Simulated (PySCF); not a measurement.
Gas-phase reaction: Na₂Br₂ → Na₂ + Br₂

Energies from PySCF, thermal terms from the rigid-rotor harmonic-oscillator model, ideal gas at 1 bar. † marks an energy on the PBE0/def2-TZVP geometry and frequencies; other levels use their own. CCSD(T) freezes the core. All species are closed-shell singlets. For Na the outer core is correlated in a valence basis, which is rough. Br: all electrons, no relativistic terms. CCSD(T) isn't extrapolated to the basis-set limit; its ΔH°(298 K) is 653.3 kJ in def2-SVP and 637.9 kJ in def2-TZVPP. The harmonic model lacks anharmonicity and excited electronic states, which grow with temperature; levels with a mode under 35 cm⁻¹ are left out. Soft modes under 120 cm⁻¹ make the harmonic entropy rough for Na₂Br₂.

```
level                ΔE electronic, kJ  ΔH°(298 K), kJ  ΔS°(298 K), J/K  ΔG°(1800 K), kJ
-------------------  -----------------  --------------  ---------------  ---------------
CCSD(T)/def2-SVP†                  656             653              121              449
CCSD(T)/def2-TZVPP†                641             638              121              434
PBE/def2-SVP                       599             596              123              389
PBE0/def2-TZVP                     618             615              121              411
r2SCAN/def2-TZVP†                  659             656              121              452
ωB97M-V/def2-TZVP†                 647             644              121              440
```
ΔH° is lowest at PBE/def2-SVP and highest at r2SCAN/def2-TZVP†. No reference value is set beside these.
